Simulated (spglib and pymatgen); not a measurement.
An unreduced description of a crystal follows.

```cif
data_Er4O16Sb4
_chemical_formula_sum 'Er4 O16 Sb4'
_space_group_name_H-M_alt 'P 1'
_space_group_IT_number 1
_cell_length_a 12.65715
_cell_length_b 5.29736
_cell_length_c 7.43057
_cell_angle_alpha 89.655
_cell_angle_beta 47.238
_cell_angle_gamma 63.759
loop_
_space_group_symop_operation_xyz
  'x, y, z'
loop_
_atom_site_label
_atom_site_type_symbol
_atom_site_fract_x
_atom_site_fract_y
_atom_site_fract_z
_atom_site_occupancy
Er1 Er 0.22960 0.19296 0.01918 1
Er2 Er 0.96440 0.98636 0.05618 1
Er3 Er 0.94140 0.95966 0.58358 1
Er4 Er 0.25260 0.21966 0.49178 1
O1 O 0.52810 0.75806 0.30038 1
O2 O 0.98660 0.20876 0.32458 1
O3 O 0.20740 0.97056 0.75078 1
O4 O 0.91200 0.24246 0.84238 1
O5 O 0.76620 0.79506 0.80618 1
O6 O 0.98390 0.66406 0.82458 1
O7 O 0.42400 0.65576 0.77188 1
O8 O 0.77000 0.52356 0.30348 1
O9 O 0.92750 0.75276 0.32348 1
O10 O 0.42780 0.38426 0.26918 1
O11 O 0.26650 0.42656 0.75188 1
O12 O 0.66320 0.11246 0.28238 1
O13 O 0.53080 0.06686 0.79298 1
O14 O 0.21010 0.51526 0.25078 1
O15 O 0.28200 0.93686 0.23298 1
O16 O 0.66590 0.42126 0.77498 1
Sb1 Sb 0.43300 0.49166 0.00758 1
Sb2 Sb 0.43300 0.52926 0.51038 1
Sb3 Sb 0.76100 0.68766 0.06778 1
Sb4 Sb 0.76100 0.65006 0.56498 1
```

What is the symmetry of this crystal? Give space group, standard cell and sites.

Triclinic, point group -1, Pearson symbol aP24; the primitive cell holds 24 atoms. Sites, in one of the equivalent choices of origin:

Space group P-1 (No. 2); a = 5.2974 Å, b = 7.4306 Å, c = 7.5466 Å, α = 81.38°, β = 88.07°, γ = 89.65°

```
atom  site  symmetry       x       y       z
----  ----  --------  ------  ------  ------
Er      2i         1  0.7359  0.6141  0.1326
Er      2i         1  0.7856  0.1097  0.1556
Sb      2i         1  0.2380  0.8059  0.3360
Sb      2i         1  0.2756  0.3087  0.3360
O       2i         1  0.0890  0.3109  0.5662
O       2i         1  0.3931  0.5612  0.3270
O       2i         1  0.1254  0.0623  0.3308
O       2i         1  0.5995  0.1938  0.4311
O       2i         1  0.0387  0.8262  0.1131
O       2i         1  0.4913  0.3235  0.1104
O       2i         1  0.4678  0.1197  0.8150
O       2i         1  0.0064  0.3837  0.1695
```

The structure is the DFT-relaxed one (GGA, GGA+U or r2SCAN) of Materials Project entry mp-1213308. (spglib and pymatgen; tolerance 0.01 Å.)
